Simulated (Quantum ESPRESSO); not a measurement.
# How far to go with the SCF threshold: MgF₂ (Cmm2, 6 atoms in the cell)

```
CELL_PARAMETERS angstrom
      4.59690     0.00000     0.00000
      0.00000     4.59690     0.00000
      0.00000     0.00000     3.03475
ATOMIC_POSITIONS crystal
  Mg 0.00000 0.00000 0.01648
  Mg 0.50000 0.50000 0.50000
  F  0.30300 0.30300 0.00000
  F  0.80300 0.19700 0.50000
  F  0.19700 0.80300 0.50000
  F  0.69700 0.69700 0.00000
```

Method: PBE, SSSP 1.1.2 efficiency (PBE) pseudopotentials (plane waves; Quantum ESPRESSO).

Base settings: ecutwfc = 40 Ry; ecutrho = 320 Ry; occupations = smearing; smearing = fd; degauss = 0.0036749 Ry; potentials = {Mg: Mg.pbe-n-kjpaw_psl.0.3.0.UPF, F: f_pbe_v1.4.uspp.F.UPF}; K_POINTS = automatic 3 3 4 0 0 0; conv_thr = 1e-10 Ry.

The mesh stays at the base's, so the ladder's end is converged at best in this setting alone.

Only quantities that move along the ladder and can be compared are tabulated; the gap is left out on so coarse a mesh.

The count of work is k-points × plane waves × bands × iterations; it is no time. 

The starting cell has typed, rounded lattice constants, without a prior relaxation at this level. Its lattice was rescaled by up to half a per cent. One atom was moved a little off its site on purpose. In the base run, with a pressure of about 6 GPa the cell is away from its equilibrium volume at this level.

```tsv
conv_thr	free energy less the last step's (meV/atom)	pressure (GPa)	largest difference of a force vector from the last step's (eV/Å)	count of work / last
0.0073 Ry	4.22	4.15	0.028	0.25
0.00073 Ry	0.58	14.00	0.038	0.33
7.3e-05 Ry	0.03	7.71	0.002	0.42
7.3e-06 Ry	0.00	5.69	0.004	0.50
7.3e-07 Ry	0.00	5.71	0.001	0.58
7.3e-08 Ry	0.00	5.86	0.000	0.67
7.3e-09 Ry	0.00	5.93	0.000	0.75
7.3e-10 Ry	0.00	5.94	0.000	0.83
1e-10 Ry	0.00	5.94	0.000	0.83
7.3e-12 Ry	0.00	5.95	0.000	0.92
7.3e-14 Ry	0.00	5.95	0.000	1.0
```

Coarsest conv_thr that holds the free energy within 2 meV/atom of the last step, with all finer ones: 0.00073 Ry, at 0.33 of the last step's count of work; the step before is off by 4.2 meV/atom.

Coarsest conv_thr that holds the forces within 0.02 eV/Å of the last step, with all finer ones: 7.3e-05 Ry, at 0.42 of the last step's count of work; the step before is off by 0.038 eV/Å.

Coarsest conv_thr that holds the pressure within 0.2 GPa of the last step, with all finer ones: 7.3e-08 Ry; the step before is off by 0.24 GPa.

Two neighbours can agree and both be off: 7.3e-06 Ry and 7.3e-07 Ry differ by 0.02 GPa in the pressure, yet lie about 0.24 GPa from the last step.
